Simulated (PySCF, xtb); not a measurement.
isopropanol (C3H8O), SMILES CC(C)O.

GFN2-xTB run with xtb 6.7.1 at its own geometry gives an orbital gap of 12.39 eV and a dipole moment of 1.82 D.

Coordinates come from a PBE-D3(BJ)/def2-SVP optimisation. One conformer was computed; it need not be the lowest.

Q: What does HF/def2-TZVP run with PySCF give? (The exact figures need the calculation; the answer reports its results.)

A: gap 15.32 eV (levels -11.82 and 3.49 eV), dipole 1.75 D.
